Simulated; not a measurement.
Input for the program: R-PBE/def2-TZVPP on C2H7AlO (SMILES C[O][AlH][CH3]).

Input for the program:
```yaml
crystal:
  periodic: [false, false, false]
  atoms:
    - {symbol: C, position_ang: [-2.18651196, 0.47301659, -0.07935787]}
    - {symbol: O, position_ang: [-0.78086646, 0.48694871, -0.12656471]}
    - {symbol: Al, position_ang: [0.43182948, -0.56000691, 0.42424616]}
    - {symbol: C, position_ang: [2.28426612, -0.05996641, 0.10358325]}
    - {symbol: H, position_ang: [-2.57901417, -0.41966032, 0.42191684]}
    - {symbol: H, position_ang: [-2.59482001, 0.50209601, -1.09377626]}
    - {symbol: H, position_ang: [-2.55143567, 1.35380113, 0.45702881]}
    - {symbol: H, position_ang: [-0.02529191, -1.87940077, 1.17013058]}
    - {symbol: H, position_ang: [2.82697011, -0.85910131, -0.40965008]}
    - {symbol: H, position_ang: [2.81037842, 0.11560258, 1.04691111]}
    - {symbol: H, position_ang: [2.36449603, 0.84667069, -0.49844551]}
basis:
  gaussian:
    orbitals: def2-TZVPP
hamiltonian:
  xc: {name: PBE}
scf: {lower_state_search: off}
```

### Question
Predict the final total energy.

### Answer
-397.8511 hartree.
